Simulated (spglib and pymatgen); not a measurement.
# Pr₅Sn₄: a form to analyse

Space group Pnma (No. 62); a = 8.349 Å, b = 16.179 Å, c = 8.543 Å, α = β = γ = 90.00°

| atom | site | symmetry | x | y | z |
|---|---|---|---|---|---|
| Pr | 8d | 1 | 0.1316 | 0.6198 | 0.3356 |
| Pr | 8d | 1 | 0.0189 | 0.0995 | 0.1828 |
| Pr | 4c | .m. | 0.1975 | 0.2500 | 0.5007 |
| Sn | 8d | 1 | 0.2099 | 0.0429 | 0.5326 |
| Sn | 4c | .m. | 0.0682 | 0.2500 | 0.8836 |
| Sn | 4c | .m. | 0.3211 | 0.2500 | 0.1423 |

Primitive lattice vectors (Å):
```
 8.3489   0.0000   0.0000
 0.0000  16.1789   0.0000
 0.0000   0.0000   8.5435
```

Task: Compute the reciprocal basis b1, b2, b3 (a_i·b_j = 2π δ_ij).

Result: rows in 1/Å:
```
0.7526  0.0000  0.0000
0.0000  0.3884  0.0000
0.0000  0.0000  0.7354
```

Zone volume 0.2149 Å⁻³.

Task: Reduce the Γ-centred 4×2×4 Monkhorst–Pack mesh by symmetry and time reversal: how many points are left?

Result: 18 of 32.

The structure is the DFT-relaxed one (GGA, GGA+U or r2SCAN) of Materials Project entry mp-1196361. By spglib and pymatgen, symprec 0.01 Å.
